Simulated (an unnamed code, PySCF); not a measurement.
Gas-phase reaction in SMILES: COB(C)C -> CB(C)[O] + [CH3] (CH3) (the C-O bond at the site shown breaks; other sites are not compared here)
Geometries: B3LYP-D3(BJ)/def2-TZVP minima from the unnamed code, one conformer each, not searched for the lowest. Frequencies are from the unnamed code or PySCF.

Wanted: bond dissociation energy (enthalpy at 298 K, with B3LYP-D3(BJ) rigid-rotor harmonic-oscillator terms), in kcal/mol. Cores are frozen in the correlated levels unless marked. Open shells are spin-unrestricted. Spin-orbit coupling is left out. No relativistic terms. CBS marks a two-point X^-3 extrapolation of the correlation energy; Hartree-Fock from the larger set. [CCSD(T)-MP2]/basis is that difference in the basis named.

```csv
level,program,bond dissociation energy (kcal/mol),minus last row
r2SCAN-D4/def2-TZVPD,unnamed code + dftd4,69.1,-11.2
r2SCANh/def2-TZVPD,unnamed code,69.2,-11.1
B2GP-PLYP-D4/def2-TZVPD,unnamed code + dftd4,78.7,-1.6
MP2/6-31G,unnamed code,71.4,-8.9
RI-MP2/cc-pVQZ,unnamed code,90.8,10.5
SCS-MP2/6-31G,unnamed code,70.3,-10.0
SCS-MP2/cc-pVTZ,unnamed code,86.4,6.1
"CCSD/CBS(cc-pVTZ,cc-pVQZ)",unnamed code,77.9,-2.4
"RI-MP2/CBS(cc-pVTZ,cc-pVQZ)+[CCSD(T)-MP2]/cc-pVTZ",unnamed code,80.8,0.5
"CCSD(T)/CBS(cc-pVTZ,cc-pVQZ)",unnamed code,80.3,0.0
```
